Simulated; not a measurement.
Unnamed-code run on a (001) slab of GeSe (parent structure as set up here; 6 atoms in the cell): self-consistent single point.

Method: PBE (plane waves, PAW; the unnamed code).

```
CELL_PARAMETERS angstrom
      3.80354     0.00000     0.00000
     -1.90177     3.29396     0.00000
      0.00000     0.00000    22.04300
ATOMIC_POSITIONS crystal
  Ge 0.00000 0.00000 0.38158
  Ge 0.66667 0.33333 0.53201
  Ge 0.33333 0.66667 0.68244
  Se 0.66667 0.33333 0.31756
  Se 0.33333 0.66667 0.46798
  Se 0.00000 0.00000 0.61841
```

Reference input (self-consistent single point, DFT, PBE, plane waves, default PAW files): basis.ecutwfc = 420 eV; kpoints.mp_grid.grid = 7 7 1; hamiltonian.xc = pbe; hamiltonian.pseudopotentials = {kind: paw} (the program's default PAW files); scf.occupations.method = cold; scf.occupations.width = 0.1 eV. This run's input differs from it in these lines:

Input for the unnamed code:
```diff
@@ -15,3 +15,3 @@
 kpoints:
-  mp_grid: { grid: [7, 7, 1] }
+  mp_grid: { grid: [6, 6, 1] }
 hamiltonian:
```

Output (repeated stretches shortened):

```
SCF iter   1: F=—  HF=-29292.973687 eV  |F-HF|=—  |Δ(HF+E_count)|=         —  Δρ=3.27e-3  dr2=8.30e-1  ethr=1.77e-3  ⟨swp⟩=7.4  Hψ=1482  notcnv=0
all-band conjugate gradients solve this SCF's bands
preconditioner: auto → Resta (q_TF=auto, 2.263 Å⁻¹)
SCF iter   2: F=—  HF=-29293.306793 eV  |F-HF|=—  |Δ(HF+E_count)|=   2.98e-1  S|Δr|=   4.12e-1  Δρ=9.74e-3  dr2=8.96e0  ethr=9.23e-4  ⟨swp⟩=3.0  Hψ=526  notcnv=0  defer=17  recentre
   [... lines left out ...]
SCF iter   8: F=—  HF=-29292.952122 eV  |F-HF|=—  |Δ(HF+E_count)|=   1.13e-5  S|Δr|=    0.00e0  Δρ=1.91e-5  dr2=2.75e-6  ethr=8.19e-9  ⟨swp⟩=2.1  Hψ=580  notcnv=0  defer=18
SCF iter   9: F=—  HF=-29292.952122 eV  |F-HF|=—  |Δ(HF+E_count)|=   2.68e-7  S|Δr|=    0.00e0  Δρ=5.12e-6  dr2=1.19e-7  ethr=3.06e-9  ⟨swp⟩=2.0  Hψ=568  notcnv=0  defer=18
SCF iter  10: F=-29292.952122 eV  HF=-29292.952122 eV  |F-HF|=7.00e-9  |Δ(HF+E_count)|=   2.91e-8  S|Δr|=    0.00e0  Δρ=1.98e-6  dr2=2.12e-8  ethr=1.11e-10  ⟨swp⟩=11.3  Hψ=1464  notcnv=0
SCF 1 converged in 10 iterations: F = -29292.952122 eV  dr2 = 2.12e-8
Stability not checked (fill_not_monotonic)
Free energy (F): -29292.952122 eV
Internal energy: -29292.949580 eV  (E = F + TS)
E sigma→0 (E₀):  -29292.951275 eV
Entropy (-TS):   -0.002542 eV (-0.424 meV/atom)
Fermi energy:    2.328976 eV
--- Forces (eV/Å), atoms counted from 1 ---
  atom   1  Ge     0.00000000     0.00000000    -0.93012634
  atom   2  Ge     0.00000000     0.00000000    -0.44496498
  atom   3  Ge    -0.00000000    -0.00000000     0.25814177
  atom   4  Se    -0.00000000    -0.00000000     0.30722744
  atom   5  Se     0.00000000    -0.00000000     0.46963832
  atom   6  Se    -0.00000000    -0.00000000     0.34008763
--- Stress (GPa, compression-positive) ---
        1.151763      -0.000000       0.000000
       -0.000000       1.151763      -0.000000
        0.000000      -0.000000       1.428430
  P = ⅓ Tr σ = 1.2440 GPa (12.440 kbar)
  The stress holds the Pulay correction. Without it, at fixed plane waves, as pw.x and ABINIT print it: P = 1.2345 GPa
```

The run converged in 10 iterations. Against the reference run the free energy goes down by 3.7 meV/atom and the largest force stays at 0.930 eV/Å.

The starting cell was generated: these elements placed on a structure prototype, without a prior relaxation; it need not be a known phase or ordering of this composition. The slab is cut from that crystal, and its faces are unrelaxed. Its lattice was rescaled in the plane by a random factor within 2.5 % of one. Spin polarisation is off, though cut faces can carry moments. The two faces of this cut differ, and no dipole correction was used.
